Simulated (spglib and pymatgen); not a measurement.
# Cs$_{3}$GeF$_{7}$: one structure

```
CELL_PARAMETERS angstrom
      8.34147     0.00000     0.00000
      0.00000     8.34147     0.00000
      0.00000     0.00000     6.25080
ATOMIC_POSITIONS crystal
  Cs 0.19252 0.69252 0.50000
  Cs 0.80748 0.30748 0.50000
  Cs 0.30748 0.19252 0.50000
  Cs 0.69252 0.80748 0.50000
  Cs 0.50000 0.50000 0.00000
  Cs 0.00000 0.00000 0.00000
  Ge 0.00000 0.50000 0.00000
  Ge 0.50000 0.00000 0.00000
  F  0.50000 0.50000 0.50000
  F  0.00000 0.00000 0.50000
  F  0.39195 0.89195 0.79350
  F  0.60805 0.10805 0.20650
  F  0.10805 0.39195 0.79350
  F  0.89195 0.60805 0.20650
  F  0.60805 0.10805 0.79350
  F  0.39195 0.89195 0.20650
  F  0.89195 0.60805 0.79350
  F  0.10805 0.39195 0.20650
  F  0.84671 0.34671 0.00000
  F  0.15329 0.65329 0.00000
  F  0.65329 0.84671 0.00000
  F  0.34671 0.15329 0.00000
```

### Question
Give the reciprocal lattice vectors (with 2π) and the volume of the Brillouin zone.

### Answer
rows in 1/Å:
```
0.7532  0.0000  0.0000
0.0000  0.7532  0.0000
0.0000  0.0000  1.0052
```

Zone volume 0.5703 Å⁻³.

### Question
Reduce the Γ-centred 4×4×4 Monkhorst–Pack mesh by symmetry and time reversal: how many points are left?

### Answer
18 of 64.

Structure: Materials Project mp-17973, relaxed with DFT. (spglib and pymatgen; tolerance 0.01 Å.)
